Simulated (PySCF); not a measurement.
Gas-phase reaction: 2 CH2NH + C4H8 (isobutene) = 2 HNC + 2 C2H6

Method: PySCF energies (xtb for GFN2) plus ideal-gas RRHO corrections (1 bar). † marks an energy on the PBE0/def2-TZVP geometry and frequencies; other levels use their own. MP2 and CCSD(T) freeze the core. 6-31G* has spherical d functions here. All species are closed-shell singlets. B3LYP is the form with VWN-RPA correlation. CH2NH: computed as isolated molecules; such fragments, hydroxides, amides, oligomers or adducts are transient or little studied in the gas. MP2 isn't extrapolated to the basis-set limit; its ΔH°(298 K) is 30.9 kJ in def2-SVP and 49.0 kJ in def2-TZVPP. CCSD(T) isn't extrapolated to the basis-set limit. The harmonic model lacks anharmonicity and excited electronic states, which grow with temperature; levels with a mode under 35 cm⁻¹ are left out. Internal rotation in C4H8 (isobutene), C2H6 is treated as a harmonic vibration of one conformer, which makes the entropy rough.

| level | ΔE electronic, kJ | ΔH°(298 K), kJ | ΔS°(298 K), J/K | ΔG°(1400 K), kJ |
|---|---|---|---|---|
| B3LYP/6-31G* | 76 | 65 | 123 | -116 |
| B3LYP/def2-TZVP† | 62 | 50 | 122 | -129 |
| BLYP/def2-TZVP† | 59 | 47 | 122 | -132 |
| CCSD(T)/def2-SVP† | 46 | 34 | 122 | -145 |
| GFN2-xTB | 177 | 175 | 110 | 19 |
| M06-2X/def2-TZVP† | 53 | 41 | 122 | -138 |
| MP2/def2-SVP† | 43 | 31 | 122 | -148 |
| PBE/def2-TZVP† | 96 | 84 | 122 | -96 |
| PBE0/def2-TZVP | 89 | 77 | 122 | -102 |
| ωB97M-V/def2-TZVP† | 54 | 42 | 122 | -137 |
| ωB97X-V/def2-TZVP† | 65 | 53 | 122 | -126 |
ΔH° is lowest at MP2/def2-SVP† and highest at GFN2-xTB. No reference value is set beside these.
